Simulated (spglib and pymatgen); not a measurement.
Space group Pbam (No. 55); a = 7.9513 Å, b = 8.3287 Å, c = 5.9752 Å, α = β = γ = 90.00°

| atom | site | symmetry | x | y | z |
|---|---|---|---|---|---|
| Ga | 4h | ..m | 0.3505 | 0.1665 | 0.5000 |
| Fe | 4e | ..2 | 0.0000 | 0.0000 | 0.2553 |
| Bi | 4g | ..m | 0.1687 | 0.3326 | 0.0000 |
| O | 8i | 1 | 0.3714 | 0.2957 | 0.2424 |
| O | 4g | ..m | 0.1460 | 0.0679 | 0.0000 |
| O | 2d | ..2/m | 0.0000 | 0.5000 | 0.5000 |
| O | 4h | ..m | 0.1286 | 0.0914 | 0.5000 |

Question: With the formal charges Ga +3, Fe +3, Bi +3, O -2, give the electrostatic site potentials and the Ewald energy per formula unit.

Answer: Ewald energy -512.39 eV per Ga2Fe2Bi2O9 (-49438 kJ/mol). Potentials: Ga (4h) -35.68 V, Fe (4e) -37.50 V, Bi (4g) -27.99 V, O (8i) 23.12 V, O (4g) 22.71 V, O (2d) 24.05 V, O (4h) 23.46 V (zero of potential: the cell average). This is the point-charge term alone, without repulsion, polarisation or covalency.

Structure: Materials Project mp-649039, relaxed with DFT. Worked out with spglib and pymatgen to 0.01 Å.
